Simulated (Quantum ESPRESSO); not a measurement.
## Electric field gradients in Cs2NaSbF6

```yaml
crystal:
  lattice:
    - [0.00000, 4.63204, 4.63204]
    - [4.63204, 0.00000, 4.63204]
    - [4.63204, 4.63204, 0.00000]
  atoms:
    - { symbol: Cs, position: [0.75000, 0.75000, 0.75000] }
    - { symbol: Cs, position: [0.25000, 0.25000, 0.25000] }
    - { symbol: Na, position: [0.50000, 0.50000, 0.50000] }
    - { symbol: Sb, position: [0.00000, 0.00000, 0.00000] }
    - { symbol: F, position: [0.75978, 0.24022, 0.24022] }
    - { symbol: F, position: [0.24022, 0.75978, 0.75978] }
    - { symbol: F, position: [0.24022, 0.75978, 0.24022] }
    - { symbol: F, position: [0.75978, 0.24022, 0.75978] }
    - { symbol: F, position: [0.24022, 0.24022, 0.75978] }
    - { symbol: F, position: [0.75978, 0.75978, 0.24022] }
```
Geometry: a computed entry of the Materials Project; it was not checked against measured cells. It is Cs2NaSbF6 in Fm-3m; whether this form has been observed was not checked. Stability against distortions was not tested.

Computed: field gradients by the PAW reconstruction of the field gradient on a scalar-relativistic PBE ground state (a modified build of Quantum ESPRESSO, JTH datasets), 30 Ha, k-mesh 4×4×4 through Γ.

```csv
site,site symmetry,Vzz (a.u.),η_Q,∣C_Q∣ (MHz)
"Cs (atoms 1, 2)",-43m,0,–,0 (¹³³Cs)
Na (atom 3),m-3m,0,–,0 (²³Na)
Sb (atom 4),m-3m,0,–,0 (¹²¹Sb)
"F (atoms 5, 6, 7, 8, 9, 10)",4mm,0.608,0.00,–
```

Quadrupole moments taken as inputs (sizes, barn, from the tables of PySCF and pymatgen): ¹³³Cs 0.00343, ²³Na 0.104, ¹²¹Sb 0.543.

Convention: |Vzz| is the largest principal value, η_Q = (Vxx − Vyy)/Vzz, |C_Q| = |eQVzz/h|. Cores are frozen. Against all-electron runs on small test molecules, this scheme's |Vzz| missed by −6 to +4 % (−29 % in KF) on F.
